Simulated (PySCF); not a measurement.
Gas-phase reaction: 5 GeH₄ + 3 GeCl₂ → 2 GeHCl₃ + 3 Ge₂H₆

Method: PySCF energies plus ideal-gas RRHO corrections (1 bar). † marks an energy on the PBE0/def2-TZVP geometry and frequencies; other levels use their own. CCSD(T) freezes the core. 6-31G* has spherical d functions here. All species are closed-shell singlets. B3LYP is the form with VWN-RPA correlation. Ge: all electrons, no relativistic terms. CCSD(T) isn't extrapolated to the basis-set limit.

| level | ΔH°(298 K), kJ |
|---|---|
| B3LYP/6-31G* | [?] |
| CCSD(T)/def2-SVP† | -211 |
| M06-2X/def2-TZVP† | [?] |
| r2SCAN/def2-TZVP† | -219 |
| ωB97M-V/def2-TZVP† | -183 |

Task: What belongs in the gaps?

Result: 
- B3LYP/6-31G*, ΔH°(298 K), kJ: -90
- M06-2X/def2-TZVP†, ΔH°(298 K), kJ: -211
